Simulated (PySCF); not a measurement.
Gas-phase reaction: 2 GaNH2 + 3 C4H10 (isobutane) = 2 Ga(CH3)3.NH3 + 2 C3H5 (allyl)

Method: PySCF energies (xtb for GFN2) plus ideal-gas RRHO corrections (1 bar). S°(298 K) at PBE0/def2-TZVP differs from the NASA 1993 table for C3H5 (allyl) (-17 J/mol/K); whether the harmonic model or the table's entry is off was not settled. † marks an energy on the PBE0/def2-TZVP geometry and frequencies; other levels use their own. MP2 and CCSD(T) freeze the core. 6-31G* has spherical d functions here. Open shells (unrestricted): C3H5 (allyl) (multiplicity 2); the rest are closed-shell singlets. GFN2 has no spin-polarisation term. B3LYP is the form with VWN-RPA correlation. Ga: all electrons, no relativistic terms. Adducts (Ga(CH3)3.NH3) have no counterpoise correction, and HF, PBE, BLYP, B3LYP and PBE0 lack dispersion. GaNH2: computed as isolated molecules; such fragments, hydroxides, amides, oligomers or adducts are transient or little studied in the gas. MP2 isn't extrapolated to the basis-set limit; its ΔH°(298 K) is 355.0 kJ in def2-SVP and 303.4 kJ in def2-TZVPP. CCSD(T) isn't extrapolated to the basis-set limit. The harmonic model lacks anharmonicity and excited electronic states, which grow with temperature; levels with a mode under 35 cm⁻¹ are left out. Internal rotation in C4H10 (isobutane) is treated as a harmonic vibration of one conformer, which makes the entropy rough. Soft modes under 120 cm⁻¹ make the harmonic entropy rough for Ga(CH3)3.NH3. Warning, spin contamination: C3H5 (allyl) (CCSD(T)/def2-SVP†, MP2/def2-SVP†).

```tsv
level	ΔE electronic, kJ	ΔH°(298 K), kJ	ΔS°(298 K), J/K	ΔG°(2000 K), kJ
B3LYP/6-31G*	396	360	-11	265
B3LYP/def2-TZVP†	330	294	-18	211
CCSD(T)/def2-SVP†	354	319	-18	236
GFN2-xTB	881	820	10	654
M06-2X/def2-TZVP†	327	291	-18	208
MP2/def2-SVP†	390	355	-18	271
PBE/def2-TZVP†	325	290	-18	206
r2SCAN/def2-TZVP†	257	222	-18	138
LDA/def2-TZVP†	362	327	-18	244
ωB97M-V/def2-TZVP†	333	297	-18	214
ωB97X-V/def2-TZVP†	328	293	-18	210
```
ΔH° is lowest at r2SCAN/def2-TZVP† and highest at GFN2-xTB. No reference value is set beside these.
